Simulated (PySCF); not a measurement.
Gas-phase reaction: (CH3)2SiH2 + C6H6 → (CH3)2Si + 2 C3H4 (cyclic)

Energies from PySCF (xtb for GFN2), thermal terms from the rigid-rotor harmonic-oscillator model, ideal gas at 1 bar. † marks an energy on the PBE0/def2-TZVP geometry and frequencies; other levels use their own. CCSD(T) freezes the core. 6-31G* has spherical d functions here. All species are closed-shell singlets. B3LYP is the form with VWN-RPA correlation. No R ln 2 is added for the mirror-image form of (CH3)2Si. (CH3)2Si: computed as isolated molecules; such fragments, hydroxides, amides, oligomers or adducts are transient or little studied in the gas. CCSD(T) isn't extrapolated to the basis-set limit. The harmonic model lacks anharmonicity and excited electronic states, which grow with temperature; levels with a mode under 35 cm⁻¹ are left out. Internal rotation in (CH3)2SiH2, (CH3)2Si is treated as a harmonic vibration of one conformer, which makes the entropy rough.

ΔH° and ΔS° at 298 K: B3LYP/6-31G* 718 kJ, 219 J/K; B3LYP/def2-TZVP† 712 kJ, 216 J/K; CCSD(T)/def2-SVP† 709 kJ, 216 J/K; GFN2-xTB 691 kJ, 217 J/K; HF/6-31G* 734 kJ, 224 J/K; PBE/def2-TZVP† 699 kJ, 216 J/K.

Q: With the heat capacities included, give log10 K (1 bar) at 500, 800, 1400, 1800, 2500 K from B3LYP/6-31G*, B3LYP/def2-TZVP†, CCSD(T)/def2-SVP†, GFN2-xTB, HF/6-31G*, PBE/def2-TZVP†.

A: 
| T (K) | B3LYP/6-31G* | B3LYP/def2-TZVP† | CCSD(T)/def2-SVP† | GFN2-xTB | HF/6-31G* | PBE/def2-TZVP† |
|---|---|---|---|---|---|---|
| 500 | -63.5 | -63.0 | -62.7 | -60.8 | -64.9 | -61.7 |
| 800 | -35.3 | -35.1 | -34.9 | -33.8 | -36.1 | -34.2 |
| 1400 | -15.4 | -15.3 | -15.2 | -14.6 | -15.7 | -14.8 |
| 1800 | -9.5 | -9.5 | -9.4 | -9.1 | -9.7 | -9.1 |
| 2500 | -3.8 | -3.9 | -3.8 | -3.7 | -4.0 | -3.6 |
